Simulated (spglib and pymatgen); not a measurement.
## Fe2CoSe4 in C2/m

Space group C2/m (No. 12); a = 12.1948 Å, b = 3.4739 Å, c = 6.0879 Å, α = 90.00°, β = 117.08°, γ = 90.00°

```tsv
atom	site	symmetry	x	y	z
Fe	4i	m	0.2588	0.0000	0.3061
Co	2a	2/m	0.0000	0.0000	0.0000
Se	4i	m	0.3643	0.0000	0.0212
Se	4i	m	0.1069	0.0000	0.4445
```

**Question.** How many optical modes are there at Γ, of which symmetry, and which show in IR and Raman spectra?

**Answer.** Point group 2/m, 7 atoms in the primitive cell, 21 modes. Γ = 6Ag + 3Bg + 4Au + 8Bu. Acoustic: Au + 2Bu. IR active: 3Au + 6Bu. Raman active: 6Ag + 3Bg. Silent: none. (Labels as in phonopy's character tables, standard setting.)

**Question.** State what symmetry allows for the dielectric, piezoelectric and elastic tensors.

**Answer.** 
| Item | Value |
|---|---|
| Point group | 2/m |
| Centre of inversion | yes |
| Chiral (Sohncke) group | no |
| Spontaneous polarisation | forbidden |
| Dielectric tensor | 4 independent; non-zero ε11, ε22, ε33, ε13 |
| Piezoelectric tensor | all zero |
| Elastic tensor | 13 independent; non-zero C11, C12, C13, C15, C22, C23, C25, C33, C35, C44, C46, C55, C66 |

(Cartesian frame: b along y, a along x; Voigt indices.)

The structure is the DFT-relaxed one (GGA, GGA+U or r2SCAN) of Materials Project entry mp-1078104. Worked out with spglib and pymatgen to 0.01 Å.
